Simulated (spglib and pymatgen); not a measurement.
ZrBeSi: a form to analyse

```yaml
crystal:
  lattice:
    - [3.73068, 0.00000, 0.00000]
    - [-1.86534, 3.23086, 0.00000]
    - [0.00000, 0.00000, 7.23939]
  atoms:
    - { symbol: Zr, position: [0.00000, 0.00000, 0.50000] }
    - { symbol: Zr, position: [0.00000, 0.00000, 0.00000] }
    - { symbol: Be, position: [0.66667, 0.33333, 0.75000] }
    - { symbol: Be, position: [0.33333, 0.66667, 0.25000] }
    - { symbol: Si, position: [0.66667, 0.33333, 0.25000] }
    - { symbol: Si, position: [0.33333, 0.66667, 0.75000] }
```

Write the same structure as an XYZ file.


```xyz
6
Lattice="3.7307 0.0000 0.0000 -1.8653 3.2309 0.0000 0.0000 0.0000 7.2394" Properties=species:S:1:pos:R:3 pbc="T T T"
Zr     0.0000     0.0000     3.6197
Zr     0.0000     0.0000     0.0000
Be     1.8653     1.0770     5.4295
Be     0.0000     2.1539     1.8098
Si     1.8653     1.0770     1.8098
Si     0.0000     2.1539     5.4295
```

Structure: Materials Project mp-10200, relaxed with DFT. Analysis: spglib and pymatgen, 0.01 Å.
